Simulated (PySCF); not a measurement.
Gas-phase reaction: 2 CH3SiCl3 + CH3SiH = 3 SiH2Cl2 + C3H4 (propyne)

Energies from PySCF, thermal terms from the rigid-rotor harmonic-oscillator model, ideal gas at 1 bar. † marks an energy on the PBE0/def2-TZVP geometry and frequencies; other levels use their own. All species are closed-shell singlets. CH3SiH: computed as isolated molecules; such fragments, hydroxides, amides, oligomers or adducts are transient or little studied in the gas.

ωB97M-V/def2-TZVP† gives ΔH°(298 K) = 192 kJ.

### Question
What do PBE0/def2-TZVP, ωB97X-V/def2-TZVP†, M06-2X/def2-TZVP† give?

### Answer
PBE0/def2-TZVP: 185 kJ; ωB97X-V/def2-TZVP†: 180 kJ; M06-2X/def2-TZVP†: 176 kJ. For scale, ΔH°(298 K) is 192 kJ at this level, 180 kJ at ωB97X-V/def2-TZVP†, and runs from -127 to 229 kJ over the 19 levels computed.
